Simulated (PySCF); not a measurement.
Gas-phase reaction: WO2Cl2 + 2 F → WO2F2 + 2 Cl

Energies from PySCF, thermal terms from the rigid-rotor harmonic-oscillator model, ideal gas at 1 bar. † marks an energy on the PBE0/def2-TZVP geometry and frequencies; other levels use their own. MP2 and CCSD(T) freeze the core. Open shells (unrestricted): F (multiplicity 2, electronic degeneracy 6), Cl (multiplicity 2, electronic degeneracy 6); the rest are closed-shell singlets. Spin-orbit splitting is ignored; it lowers the true energy and changes the entropy of F, Cl. W: scalar-relativistic def2 core potential, no spin-orbit coupling. WO2F2: computed as isolated molecules; such fragments, hydroxides, amides, oligomers or adducts are transient or little studied in the gas. MP2 isn't extrapolated to the basis-set limit; its ΔH°(298 K) is -276.6 kJ in def2-SVP and -263.6 kJ in def2-TZVPP. CCSD(T) isn't extrapolated to the basis-set limit; its ΔH°(298 K) is -267.2 kJ in def2-SVP and -263.9 kJ in def2-TZVPP. The harmonic model lacks anharmonicity and excited electronic states, which grow with temperature; levels with a mode under 35 cm⁻¹ are left out. Soft modes under 120 cm⁻¹ make the harmonic entropy rough for WO2Cl2. Warning, large T1 diagnostic: WO2Cl2, WO2F2 (CCSD(T)/def2-TZVPP†).

| level | ΔE electronic, kJ | ΔH°(298 K), kJ | ΔS°(298 K), J/K | ΔG°(600 K), kJ |
|---|---|---|---|---|
| BLYP/def2-TZVP† | -316 | -313 | -8 | -308 |
| CCSD(T)/def2-TZVPP† | -267 | -264 | -8 | -259 |
| HF/def2-TZVP† | -172 | -169 | -8 | -164 |
| M06-2X/def2-TZVP† | -260 | -257 | -8 | -252 |
| MP2/def2-TZVPP† | -267 | -264 | -8 | -258 |
| PBE0/def2-QZVP† | -262 | -259 | -8 | -254 |
| PBE0/def2-TZVP | -252 | -249 | -8 | -244 |
| LDA/def2-TZVP† | -336 | -333 | -8 | -327 |
ΔH° is lowest at LDA/def2-TZVP† and highest at HF/def2-TZVP†. No reference value is set beside these.
